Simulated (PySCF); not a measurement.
Gas-phase reaction: 2 Al(CH₃)₂F ⇌ 2 AlH + CH₂F₂ + C₃H₈

Energies from PySCF, thermal terms from the rigid-rotor harmonic-oscillator model, ideal gas at 1 bar. † marks an energy on the PBE0/def2-TZVP geometry and frequencies; other levels use their own. All species are closed-shell singlets. Al(CH₃)₂F: computed as isolated molecules; such fragments, hydroxides, amides, oligomers or adducts are transient or little studied in the gas.

```tsv
level	ΔH°(298 K), kJ
BLYP/def2-TZVP†	802
M06-2X/def2-TZVP†	…
PBE/def2-TZVP†	823
PBE0/def2-TZVP	…
ωB97X-V/def2-TZVP†	850
```

**Question.** Fill in the missing entries.

**Answer.** 
- M06-2X/def2-TZVP†, ΔH°(298 K), kJ: 855
- PBE0/def2-TZVP, ΔH°(298 K), kJ: 835
